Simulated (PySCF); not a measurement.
Gas-phase reaction: 2 ZrCl₄.H₂O + 2 ClO ⇌ 2 ZrOCl₂ + 3 Cl₂ + 2 H₂O

Method: PySCF energies plus ideal-gas RRHO corrections (1 bar). † marks an energy on the PBE0/def2-TZVP geometry and frequencies; other levels use their own. Open shells (unrestricted): ClO (multiplicity 2, electronic degeneracy 4); the rest are closed-shell singlets. Spin-orbit splitting is ignored; it lowers the true energy and changes the entropy of ClO. B3LYP is the form with VWN-RPA correlation. Zr: scalar-relativistic def2 core potential, no spin-orbit coupling. Adducts (ZrCl₄.H₂O) have no counterpoise correction, and HF, PBE, BLYP, B3LYP and PBE0 lack dispersion. ZrCl₄.H₂O, ZrOCl₂: computed as isolated molecules; such fragments, hydroxides, amides, oligomers or adducts are transient or little studied in the gas. The harmonic model lacks anharmonicity and excited electronic states, which grow with temperature; levels with a mode under 35 cm⁻¹ are left out. Soft modes under 120 cm⁻¹ make the harmonic entropy rough for ZrCl₄.H₂O, ZrOCl₂.

ΔH° and ΔS° at 298 K: B3LYP/def2-TZVP† 423 kJ, 389 J/K; M06-2X/def2-TZVP† 475 kJ, 389 J/K; PBE/def2-SVP 512 kJ, 390 J/K.

### Question
With the heat capacities included, give log10 K (1 bar) at 500, 600, 1800, 2000, 2500 K from B3LYP/def2-TZVP†, M06-2X/def2-TZVP†, PBE/def2-SVP.

### Answer
| T (K) | B3LYP/def2-TZVP† | M06-2X/def2-TZVP† | PBE/def2-SVP |
|---|---|---|---|
| 500 | -24.1 | -29.6 | -33.3 |
| 600 | -16.9 | -21.5 | -24.6 |
| 1800 | 5.9 | 4.4 | 3.4 |
| 2000 | 6.9 | 5.6 | 4.7 |
| 2500 | 8.7 | 7.6 | 6.9 |
